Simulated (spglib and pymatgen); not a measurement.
Simulated powder pattern, Cu Kα1, λ = 1.54056 Å (kinematic, ideal powder, no thermal factors, no anomalous dispersion; the 14 strongest lines at most, above 1 %, up to 2θ = 90°):

```
2θ (°)  I/Imax (%)
------  ----------
18.99           14
21.96           59
31.25          100
36.82          9.2
38.52          3.6
44.78           35
49.05          4.3
50.41           27
55.62           39
65.19           21
69.69           13
74.07           17
82.56          7.0
86.74          5.9
```

Problem. Which structure gives this pattern?
A. KTa2PO8, R3, hexagonal axes (No. 146), a = b = 13.3208 Å, c = 10.3884 Å, α = β = 90.00°, γ = 120.00°
B. KTaW2O9, P1 (No. 1), a = 3.9299 Å, b = 12.8083 Å, c = 12.8358 Å, α = 119.91°, β = 90.00°, γ = 90.05°
C. K4Nb2Si8O23, P-1 (No. 2), a = 6.8826 Å, b = 7.9634 Å, c = 11.1633 Å, α = 75.92°, β = 89.20°, γ = 72.08°
D. K2TaNbO6, Fm-3m (No. 225), a = b = c = 8.0889 Å, α = β = γ = 90.00°

Solution. D, K2TaNbO6, Fm-3m (No. 225), a = b = c = 8.0889 Å, α = β = γ = 90.00°

Other candidates: KTaW2O9, DFT-relaxed, Materials Project mp-1223468; K4Nb2Si8O23, DFT-relaxed, Materials Project mp-542100; KTa2PO8, DFT-relaxed, Materials Project mp-773066.

Structure: Materials Project mp-1207114, relaxed with DFT. (spglib and pymatgen; tolerance 0.01 Å.)
